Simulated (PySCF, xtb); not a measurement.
Zn(Br)(GeH3) (BrGeH3Zn), SMILES [GeH3][Zn][Br].

Harmonic wavenumbers (cm⁻¹) from GFN2-xTB (xtb) at its own minimum, in rising order: 27, 27, 151, 279, 373, 373, 821, 889, 889, 1994, 2067, 2067.

Task: What does PBE-D3(BJ)/def2-SVP in PySCF give at its own minimum? (An estimate is asked for; the answer gives what the named calculation found.)

Result: 67, 67, 183, 347, 402, 402, 755, 854, 854, 2062, 2078, 2078. Paired by order, the mean absolute difference is 39 cm⁻¹ and the zero-point energies are 14.2 and 14.5 kcal/mol.
